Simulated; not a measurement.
Consider the energy of the reaction between neutral defects in TaN (rock salt, Fm-3m). Reaction: cell B → cell A + 1/2 N2 (gas). Negative: the products are lower in energy.

Cell A: a supercell of 64 sites of TaN (rock salt, Fm-3m) with H on a N site (6 Ta at 2.06–2.12 Å); atoms over 4.5 Å from these centres sit 0.15 Å off their sites on average, so the host itself has distorted; partly filled levels (a metallic host or states in the gap) with PBE; spin state with PBE: run without spin, k-point mesh 3×3×3.
```yaml
crystal:
  lattice:
    - [8.83448, 0.00000, 0.00000]
    - [0.00000, 8.83448, 0.00000]
    - [0.00000, 0.00000, 8.83448]
  atoms:
    - { symbol: Ta, position: [0.26000, 0.00411, 0.00411] }
    - { symbol: Ta, position: [0.25327, 0.24673, 0.24673] }
    - { symbol: Ta, position: [0.99122, 0.01730, 0.24861] }
    - { symbol: Ta, position: [0.99122, 0.24861, 0.01730] }
    - { symbol: N, position: [0.99695, 0.99779, 0.99779] }
    - { symbol: N, position: [0.00752, 0.26619, 0.26619] }
    - { symbol: N, position: [0.24461, 0.99349, 0.25539] }
    - { symbol: N, position: [0.24461, 0.25539, 0.99349] }
    - { symbol: Ta, position: [0.25139, 0.01730, 0.50878] }
    - { symbol: Ta, position: [0.25696, 0.24304, 0.73898] }
    - { symbol: Ta, position: [0.98942, 0.01129, 0.74160] }
    - { symbol: Ta, position: [0.98860, 0.24239, 0.51140] }
    - { symbol: N, position: [0.00598, 0.98782, 0.49402] }
    - { symbol: N, position: [0.00809, 0.25958, 0.76448] }
    - { symbol: N, position: [0.23998, 0.99147, 0.75538] }
    - { symbol: N, position: [0.23381, 0.26619, 0.49248] }
    - { symbol: Ta, position: [0.25139, 0.50878, 0.01730] }
    - { symbol: Ta, position: [0.25696, 0.73898, 0.24304] }
    - { symbol: Ta, position: [0.98860, 0.51140, 0.24239] }
    - { symbol: Ta, position: [0.98942, 0.74160, 0.01129] }
    - { symbol: N, position: [0.00598, 0.49402, 0.98782] }
    - { symbol: N, position: [0.00809, 0.76448, 0.25958] }
    - { symbol: N, position: [0.23381, 0.49248, 0.26619] }
    - { symbol: N, position: [0.23998, 0.75538, 0.99147] }
    - { symbol: Ta, position: [0.25761, 0.51140, 0.51140] }
    - { symbol: Ta, position: [0.25867, 0.74071, 0.74071] }
    - { symbol: Ta, position: [0.99027, 0.50973, 0.73875] }
    - { symbol: Ta, position: [0.99027, 0.73875, 0.50973] }
    - { symbol: N, position: [0.00974, 0.49026, 0.49026] }
    - { symbol: N, position: [0.00807, 0.76040, 0.76040] }
    - { symbol: N, position: [0.24042, 0.49191, 0.76448] }
    - { symbol: N, position: [0.24042, 0.76448, 0.49191] }
    - { symbol: Ta, position: [0.73248, 0.00687, 0.00687] }
    - { symbol: Ta, position: [0.76102, 0.24304, 0.24304] }
    - { symbol: Ta, position: [0.49589, 0.00411, 0.24000] }
    - { symbol: Ta, position: [0.49589, 0.24000, 0.00411] }
    - { symbol: N, position: [0.50651, 0.25539, 0.25539] }
    - { symbol: N, position: [0.74462, 0.99147, 0.26002] }
    - { symbol: N, position: [0.74462, 0.26002, 0.99147] }
    - { symbol: Ta, position: [0.75840, 0.01129, 0.51058] }
    - { symbol: Ta, position: [0.75929, 0.24133, 0.74071] }
    - { symbol: Ta, position: [0.49313, 0.00687, 0.76752] }
    - { symbol: Ta, position: [0.48270, 0.24861, 0.50878] }
    - { symbol: N, position: [0.50221, 0.99779, 0.50305] }
    - { symbol: N, position: [0.50853, 0.26002, 0.75538] }
    - { symbol: N, position: [0.74127, 0.99043, 0.75873] }
    - { symbol: N, position: [0.73552, 0.25958, 0.49191] }
    - { symbol: Ta, position: [0.75840, 0.51058, 0.01129] }
    - { symbol: Ta, position: [0.75929, 0.74071, 0.24133] }
    - { symbol: Ta, position: [0.48270, 0.50878, 0.24861] }
    - { symbol: Ta, position: [0.49313, 0.76752, 0.00687] }
    - { symbol: N, position: [0.50221, 0.50305, 0.99779] }
    - { symbol: N, position: [0.50853, 0.75538, 0.26002] }
    - { symbol: N, position: [0.73552, 0.49191, 0.25958] }
    - { symbol: N, position: [0.74127, 0.75873, 0.99043] }
    - { symbol: Ta, position: [0.76125, 0.50973, 0.50973] }
    - { symbol: Ta, position: [0.75937, 0.74063, 0.74063] }
    - { symbol: Ta, position: [0.48871, 0.51058, 0.74160] }
    - { symbol: Ta, position: [0.48871, 0.74160, 0.51058] }
    - { symbol: N, position: [0.51218, 0.49402, 0.49402] }
    - { symbol: N, position: [0.50957, 0.75873, 0.75873] }
    - { symbol: N, position: [0.73960, 0.49193, 0.76040] }
    - { symbol: N, position: [0.73960, 0.76040, 0.49193] }
    - { symbol: H, position: [0.49959, 0.00041, 0.00041] }
```

Cell B: a supercell of 64 sites of TaN (rock salt, Fm-3m) with H off the lattice sites (4 Ta at 1.83 Å and 4 N at 2.10 Å); atoms over 4.5 Å from these centres sit 0.15 Å off their sites on average, so the host itself has distorted; partly filled levels (a metallic host or states in the gap) with PBE; an odd number of electrons; spin state with PBE: no moments, k-point mesh 3×3×3.
```
CELL_PARAMETERS angstrom
      8.83448     0.00000     0.00000
      0.00000     8.83448     0.00000
      0.00000     0.00000     8.83448
ATOMIC_POSITIONS crystal
  Ta 0.25516 0.00516 0.00516
  Ta 0.25516 0.24484 0.24484
  Ta 0.99032 0.00900 0.24100
  Ta 0.99032 0.24100 0.00900
  N  0.00893 0.99117 0.99117
  N  0.00893 0.25883 0.25883
  N  0.23764 0.98764 0.26236
  N  0.23764 0.26236 0.98764
  Ta 0.25900 0.00900 0.50968
  Ta 0.25900 0.24100 0.74032
  Ta 0.99010 0.00975 0.74010
  Ta 0.99010 0.24025 0.50990
  N  0.00872 0.99018 0.49128
  N  0.00872 0.25982 0.75872
  N  0.24117 0.99117 0.75893
  N  0.24117 0.25883 0.49107
  Ta 0.25900 0.50968 0.00900
  Ta 0.25900 0.74032 0.24100
  Ta 0.99010 0.50990 0.24025
  Ta 0.99010 0.74010 0.00975
  N  0.00872 0.49128 0.99018
  N  0.00872 0.75872 0.25982
  N  0.24117 0.49107 0.25883
  N  0.24117 0.75893 0.99117
  Ta 0.25975 0.50990 0.50990
  Ta 0.25975 0.74010 0.74010
  Ta 0.98989 0.51011 0.73989
  Ta 0.98989 0.73989 0.51011
  N  0.00969 0.49031 0.49031
  N  0.00969 0.75969 0.75969
  N  0.24018 0.49128 0.75872
  N  0.24018 0.75872 0.49128
  Ta 0.75968 0.00900 0.00900
  Ta 0.75968 0.24100 0.24100
  Ta 0.49484 0.00516 0.24484
  Ta 0.49484 0.24484 0.00516
  N  0.51236 0.98764 0.98764
  N  0.51236 0.26236 0.26236
  N  0.74107 0.99117 0.25883
  N  0.74107 0.25883 0.99117
  Ta 0.75990 0.00975 0.50990
  Ta 0.75990 0.24025 0.74010
  Ta 0.49100 0.00900 0.74032
  Ta 0.49100 0.24100 0.50968
  N  0.50883 0.99117 0.49107
  N  0.50883 0.25883 0.75893
  N  0.74128 0.99018 0.75872
  N  0.74128 0.25982 0.49128
  Ta 0.75990 0.50990 0.00975
  Ta 0.75990 0.74010 0.24025
  Ta 0.49100 0.50968 0.24100
  Ta 0.49100 0.74032 0.00900
  N  0.50883 0.49107 0.99117
  N  0.50883 0.75893 0.25883
  N  0.74128 0.49128 0.25982
  N  0.74128 0.75872 0.99018
  Ta 0.76011 0.51011 0.51011
  Ta 0.76011 0.73989 0.73989
  Ta 0.49025 0.50990 0.74010
  Ta 0.49025 0.74010 0.50990
  N  0.50982 0.49128 0.49128
  N  0.50982 0.75872 0.75872
  N  0.74031 0.49031 0.75969
  N  0.74031 0.75969 0.49031
  H  0.37500 0.12500 0.12500
```

Reference: an isolated N2 molecule (singlet) in a box of 11 × 11 × 13 Å.

All numbers come from an electronic-structure code, plane waves with PAW, the program's default PAW set, cutoff 420 eV, 500 eV for r2SCAN. The structures are at rest with PBE, within the held lattices; other levels are single points on them. Neutral cells; Fermi-Dirac smearing of at most 0.05 eV in the solids, energies taken to zero width. The lattices are those relaxed with PBE, so at other levels the solids can be strained, which adds to the spread. Larger cells are relaxed from a start prepared with the learned potential CHGNet, on a coarser mesh till forces fall under 0.03 eV/Å, which some starts already meet. A dispersion term (D3(BJ), or D4 for r2SCAN) was computed beside these levels and is taken off wherever the name lacks it. No zero-point or thermal terms. No structure search was made; lower ones may exist. Spin-orbit coupling is left out. No correction for cell size. The host distorts throughout a defect's cell, so the value holds the energy of that distortion too. Cell A has symmetry R3m and got no random move, so less symmetric positions, which may lie lower, weren't tried. Cell B has symmetry P-43m and got no random move, so less symmetric positions, which may lie lower, weren't tried.

### Question
What value does PBE give?

### Answer
-0.91 eV, for cell B → cell A + 1/2 N2 (gas).

### Question
How does the value move with the functional?

### Answer
```csv
Method,value (eV),less PBE
r2SCAN,-0.78,0.13
```

The levels span 0.13 eV, from PBE (-0.91) to r2SCAN (-0.78).
